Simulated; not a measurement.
DFT, PBE, plane waves, the program's default PAW files: NbCl4, atoms displaced (from the phase in space group 12, mp-31040) (Cl8Nb2), 10 atoms, spin-polarised from a ferromagnetic start (1 μB on Nb), ending non-magnetic. Basis and mesh were picked for this test and aren't claimed converged.

```json
{
  "cell": "7.01, 7.01, 8.39 Å; 125, 125, 58.6°",
  "distance_to_the_nearest_atom": "2.24 to 2.49 Å",
  "task": "single point",
  "k mesh": "4×4×4",
  "hamiltonian.xc": "pbe",
  "kind_of_files": "paw",
  "scf.occupations.method": "fermi_dirac",
  "scf.occupations.width": "0.05 eV",
  "output.forces": "true",
  "magnetization.spin_polarized": "true",
  "binding of workers (--pin)": "off",
  "k-point pools (--kpoint-pools)": "1",
  "memory maximum (--max-ram)": "8GiB",
  "accuracy": "medium (default)",
  "basis.precision": "auto (default)",
  "basis.xc_grid": "2 (default)",
  "scf.eigensolver.kind": "auto (default)",
  "scf.mixing.algorithm": "auto (default)",
  "scf.mixing.preconditioner": "auto (default)",
  "scf.convergence.dr2_threshold": "1e-07 (default)",
  "scf.lower_state_search": "light (default)",
  "k-points after symmetry (for each spin)": "36",
  "bands_at_the_start": "52",
  "electrons": "82",
  "plane waves at Γ": "5165",
  "cutoff (eV)": "420",
  "FFT grid": "48×48×60",
  "symmetry_operations": "1"
}
```

One run each. The counts of a restarted run leave out the earlier run.

All on 4 threads. Base settings, kept where nothing else is said: earlier_run = none (default) (scf.initial_density.chi_scale, scf.initial_density.normalization, checkpoint.read, checkpoint.density_extrapolation, kpoints.initial_grid not set). The settings tried:
- checkpoint.read = first.ck, earlier_run = first_atom_moved_ang=0 orbitals_saved=true scf.convergence.dr2_threshold=0.001
- the base settings
- checkpoint.read = first.ck, earlier_run = first_atom_moved_ang=0.3 orbitals_saved=false
- kpoints.initial_grid = auto
- checkpoint.read = first.ck, earlier_run = first_atom_moved_ang=0 orbitals_saved=false hamiltonian.xc=lda
- checkpoint.read = first.ck, earlier_run = first_atom_moved_ang=0 orbitals_saved=false kpoints.mp_grid.grid=2×2×2
- checkpoint.read = first.ck, earlier_run = first_atom_moved_ang=0.03 orbitals_saved=false
- checkpoint.read = first.ck, earlier_run = first_atom_moved_ang=0.1 orbitals_saved=false
- scf.initial_density.chi_scale = 0.1
- checkpoint.read = first.ck, earlier_run = first_atom_moved_ang=0 orbitals_saved=false scf.convergence.dr2_threshold=0.001
- checkpoint.read = first.ck, earlier_run = first_atom_moved_ang=0.1 orbitals_saved=false, checkpoint.density_extrapolation = none
- checkpoint.read = first.ck, earlier_run = first_atom_moved_ang=0.03 orbitals_saved=true, checkpoint.density_extrapolation = none
- scf.initial_density.chi_scale = 0, scf.initial_density.normalization = cell
- checkpoint.read = first.ck, earlier_run = first_atom_moved_ang=0.1 orbitals_saved=false, checkpoint.density_extrapolation = follow_atoms

**Question.** Predict which of these converge in the fewest SCF iterations (all cycles of the run, searches included).

**Answer.** Fewest SCF iterations (all cycles of the run, searches included), with those close behind: checkpoint.read = first.ck, earlier_run = first_atom_moved_ang=0 orbitals_saved=true scf.convergence.dr2_threshold=0.001 (2); checkpoint.read = first.ck, earlier_run = first_atom_moved_ang=0 orbitals_saved=false scf.convergence.dr2_threshold=0.001 (3). Most among those that reach the base run's result: kpoints.initial_grid = auto (22). All converged.

```csv
setting,"SCF iterations (all cycles of the run, searches included)",applications of H to a band,end
"checkpoint.read = first.ck, earlier_run = first_atom_moved_ang=0 orbitals_saved=true scf.convergence.dr2_threshold=0.001",2,23638,converged
"checkpoint.read = first.ck, earlier_run = first_atom_moved_ang=0 orbitals_saved=false scf.convergence.dr2_threshold=0.001",3,48676,converged
"checkpoint.read = first.ck, earlier_run = first_atom_moved_ang=0 orbitals_saved=false kpoints.mp_grid.grid=2×2×2",6,56589,converged
"checkpoint.read = first.ck, earlier_run = first_atom_moved_ang=0.03 orbitals_saved=false",7,61654,converged
"checkpoint.read = first.ck, earlier_run = first_atom_moved_ang=0.1 orbitals_saved=false",8,63646,converged
"checkpoint.read = first.ck, earlier_run = first_atom_moved_ang=0.3 orbitals_saved=false",9,68040,converged
"checkpoint.read = first.ck, earlier_run = first_atom_moved_ang=0 orbitals_saved=false hamiltonian.xc=lda",9,64961,converged
"checkpoint.read = first.ck, earlier_run = first_atom_moved_ang=0.03 orbitals_saved=true, checkpoint.density_extrapolation = none",10,74263,converged
the base settings,11,81223,converged
scf.initial_density.chi_scale = 0.1,11,81223,converged
"scf.initial_density.chi_scale = 0, scf.initial_density.normalization = cell",11,85835,converged
"checkpoint.read = first.ck, earlier_run = first_atom_moved_ang=0.1 orbitals_saved=false, checkpoint.density_extrapolation = none",11,78619,converged
"checkpoint.read = first.ck, earlier_run = first_atom_moved_ang=0.1 orbitals_saved=false, checkpoint.density_extrapolation = follow_atoms",11,85312,converged
kpoints.initial_grid = auto,22,98888,converged
```

Keys are those of the program.
